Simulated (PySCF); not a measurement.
Gas-phase reaction: 4 GaH3 + 3 C4H6 (butadiene) ⇌ 4 GaH(CH3)2 + C4H2

Computed with PySCF and rigid-rotor harmonic-oscillator thermochemistry at 1 bar. † marks an energy on the PBE0/def2-TZVP geometry and frequencies; other levels use their own. 6-31G* has spherical d functions here. All species are closed-shell singlets. B3LYP is the form with VWN-RPA correlation. Ga: all electrons, no relativistic terms. Methyl groups turn as free rotors in GaH(CH3)2. GaH3, GaH(CH3)2: computed as isolated molecules; such fragments, hydroxides, amides, oligomers or adducts are transient or little studied in the gas. The harmonic model lacks anharmonicity and excited electronic states, which grow with temperature; levels with a mode under 35 cm⁻¹ are left out. Internal rotation in C4H6 (butadiene) is treated as a harmonic vibration of one conformer, which makes the entropy rough.

ΔH° and ΔS° at 298 K: B3LYP/def2-TZVP† -242 kJ, -178 J/K; BLYP/def2-TZVP† -227 kJ, -178 J/K; HF/6-31G* -180 kJ, -188 J/K; M06-2X/def2-TZVP† -347 kJ, -178 J/K; PBE/def2-SVP -251 kJ, -174 J/K; PBE0/def2-SVP† -270 kJ, -178 J/K.

Problem. With the heat capacities included, give log10 K (1 bar) at 1000, 1400, 1600, 2000, 2500 K from B3LYP/def2-TZVP†, BLYP/def2-TZVP†, HF/6-31G*, M06-2X/def2-TZVP†, PBE/def2-SVP, PBE0/def2-SVP†.

Solution. 
| T (K) | B3LYP/def2-TZVP† | BLYP/def2-TZVP† | HF/6-31G* | M06-2X/def2-TZVP† | PBE/def2-SVP | PBE0/def2-SVP† |
|---|---|---|---|---|---|---|
| 1000 | 3.7 | 2.9 | -0.2 | 9.1 | 4.3 | 5.2 |
| 1400 | 0.1 | -0.5 | -2.9 | 4.0 | 0.6 | 1.1 |
| 1600 | -1.0 | -1.5 | -3.8 | 2.4 | -0.6 | -0.1 |
| 2000 | -2.7 | -3.1 | -5.0 | 0.1 | -2.3 | -1.9 |
| 2500 | -4.0 | -4.3 | -6.0 | -1.8 | -3.6 | -3.4 |
